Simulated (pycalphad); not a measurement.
**Solubility of Sn in HCP_ZN Zn**

CALPHAD calculation (pycalphad, COST 507 light-alloy database (1999)), 1 atm. The database dates from 1999; later assessments differ in places, in temperatures and in the compounds included. Diffusion is slow at the low end, where real alloys seldom reach equilibrium.

Each column gives the Sn content (at.%) of the matrix in two-phase equilibrium with that one phase alone, all others suspended, so the columns of phases that are not stable there are metastable solubilities; "dissolved" means that the alloy named is a single phase.

| T (K) | against BCT_A5 | stable phases of Zn-15Sn (at.%) |
|---|---|---|
| 350 | 0.0017 | BCT_A5 + HCP_ZN |
| 390 | 0.0065 | BCT_A5 + HCP_ZN |
| 430 | 0.019 | BCT_A5 + HCP_ZN |
| 470 | 0.046 | BCT_A5 + HCP_ZN |
| 510 | 0.098 | HCP_ZN + LIQUID |
| 550 | 0.19 | HCP_ZN + LIQUID |
| 590 | 0.33 | HCP_ZN + LIQUID |
| 640 | 0.61 | HCP_ZN + LIQUID |

Task: Fit ln x(Sn) against 1/T for the solubility against BCT_A5 (mole fractions, points under 5 at.%).

Result: The slope gives Q ≈ 38 kJ per mole of dissolved Sn, with a prefactor of about 7.0; the line misses the points by up to 1.9 %.

HCP_ZN is hcp (Zn); BCT_A5 is bct (Sn).
